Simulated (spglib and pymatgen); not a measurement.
The cell below is in an arbitrary setting: basis, origin, orientation and order of atoms are not standard.

```
CELL_PARAMETERS angstrom
     12.86630     4.88928    -3.98826
      6.41049     2.89464     2.40237
      0.92344    -3.57711    -1.40619
ATOMIC_POSITIONS crystal
  Bi 0.05531 0.54191 0.99063
  Bi 0.55531 0.54191 0.49063
  O  0.43031 0.29191 0.86563
  O  0.93031 0.29191 0.36563
  O  0.18031 0.79191 0.61563
  O  0.68031 0.79191 0.11563
  Sm 0.22217 0.87564 0.15750
  Sm 0.88844 0.20818 0.82377
  Sm 0.72217 0.87564 0.65750
  Sm 0.38844 0.20818 0.32377
```

Problem. Find the space group, the conventional cell and the occupied Wyckoff positions.

Solution. Tetragonal, point group 4/mmm, Pearson symbol tI10; the primitive cell holds 5 atoms. Sites, in one of the equivalent choices of origin:

Space group I4/mmm (No. 139); a = b = 3.953 Å, c = 13.774 Å, α = β = γ = 90.00°

| atom | site | symmetry | x | y | z |
|---|---|---|---|---|---|
| Sm | 4e | 4mm | 0.0000 | 0.0000 | 0.3337 |
| Bi | 2a | 4/mmm | 0.0000 | 0.0000 | 0.0000 |
| O | 4d | -4m2 | 0.0000 | 0.5000 | 0.2500 |

The structure is the DFT-relaxed one (GGA, GGA+U or r2SCAN) of Materials Project entry mp-1068843. (spglib and pymatgen; tolerance 0.01 Å.)
